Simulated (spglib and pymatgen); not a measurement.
```cif
data_I2La2P
_chemical_formula_sum 'La2 P1 I2'
_space_group_name_H-M_alt 'P-3m1'
_space_group_IT_number 164
_space_group_name_Hall '-P 3 2"'
_cell_length_a 4.34058
_cell_length_b 4.34058
_cell_length_c 11.07183
_cell_angle_alpha 90.000
_cell_angle_beta 90.000
_cell_angle_gamma 120.000
loop_
_atom_site_label
_atom_site_type_symbol
_atom_site_symmetry_multiplicity
_atom_site_Wyckoff_symbol
_atom_site_fract_x
_atom_site_fract_y
_atom_site_fract_z
_atom_site_occupancy
La1 La 2 d 0.66667 0.33333 0.14541 1
P1 P 1 a 0.00000 0.00000 0.00000 1
I1 I 2 d 0.33333 0.66667 0.33835 1
```

Describe the stacking of atomic layers parallel to (110) and the surface mesh of an ideal cut.

Surface mesh 7.518 Å × 11.072 Å, angle 90.0°, area 83.24 Å². The stacking repeats (up to a lateral shift) every 2.170 Å. Layers (atoms within 0.1 Å grouped), per mesh:

```json
[
 {"layer": "1", "height (Å)": "0.00", "atoms": "I2 La2 P", "gap to next (Å)": "2.17"}
]
```

Coordinates from mp-571647 of the Materials Project (computed, not measured). Worked out with spglib and pymatgen to 0.01 Å.
